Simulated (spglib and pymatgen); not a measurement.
## YAl$_{3}$ in Pm-3m

```cif
data_Al3Y
_chemical_formula_sum 'Y1 Al3'
_space_group_name_H-M_alt 'Pm-3m'
_space_group_IT_number 221
_space_group_name_Hall '-P 4 2 3'
_cell_length_a 4.24003
_cell_length_b 4.24003
_cell_length_c 4.24003
_cell_angle_alpha 90.000
_cell_angle_beta 90.000
_cell_angle_gamma 90.000
loop_
_atom_site_label
_atom_site_type_symbol
_atom_site_symmetry_multiplicity
_atom_site_Wyckoff_symbol
_atom_site_fract_x
_atom_site_fract_y
_atom_site_fract_z
_atom_site_occupancy
Y1 Y 1 a 0.00000 0.00000 0.00000 1
Al1 Al 3 c 0.00000 0.50000 0.50000 1
```

Question: What layers does a cut along (211) meet, and what is the surface unit cell?

Answer: Surface mesh 5.996 Å × 7.344 Å, angle 90.0°, area 44.04 Å². The stacking repeats (up to a lateral shift) every 1.731 Å. Layers (atoms within 0.1 Å grouped), per mesh:

| layer | height (Å) | atoms | gap to next (Å) |
|---|---|---|---|
| 1 | 0.00 | Al2 | 0.87 |
| 2 | 0.87 | Y Al | 0.87 |

Coordinates from mp-11231 of the Materials Project (computed, not measured). By spglib and pymatgen, symprec 0.01 Å.
